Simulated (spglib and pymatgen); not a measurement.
Space group P-1 (No. 2); a = 4.9911 Å, b = 7.3160 Å, c = 8.0441 Å, α = 66.27°, β = 86.84°, γ = 76.79°

```tsv
atom	site	symmetry	x	y	z
Tb	2i	1	0.0465	0.7695	0.4516
Cu	1a	-1	0.0000	0.0000	0.0000
Ge	2i	1	0.4602	0.1695	0.2235
Ge	2i	1	0.5813	0.6161	0.2032
O	2i	1	0.2272	0.0669	0.3874
O	2i	1	0.2081	0.4235	0.6133
O	2i	1	0.5810	0.3439	0.2924
O	2i	1	0.2671	0.3128	0.0119
O	2i	1	0.2567	0.7766	0.1922
O	2i	1	0.2474	0.0049	0.7976
```

Problem. Expand the sites to the full conventional cell.

Solution. 19 atoms, in fractional coordinates:

```csv
atom,x,y,z
Tb,0.0465,0.7695,0.4516
Tb,0.9535,0.2305,0.5484
Cu,0.0000,0.0000,0.0000
Ge,0.4602,0.1695,0.2235
Ge,0.5398,0.8305,0.7765
Ge,0.4187,0.3839,0.7968
Ge,0.5813,0.6161,0.2032
O,0.2272,0.0669,0.3874
O,0.7728,0.9331,0.6126
O,0.2081,0.4235,0.6133
O,0.7919,0.5765,0.3867
O,0.4190,0.6561,0.7076
O,0.5810,0.3439,0.2924
O,0.2671,0.3128,0.0119
O,0.7329,0.6872,0.9881
O,0.2567,0.7766,0.1922
O,0.7433,0.2234,0.8078
O,0.2474,0.0049,0.7976
O,0.7526,0.9951,0.2024
```

Coordinates from mp-10966 of the Materials Project (computed, not measured). Worked out with spglib and pymatgen to 0.01 Å.
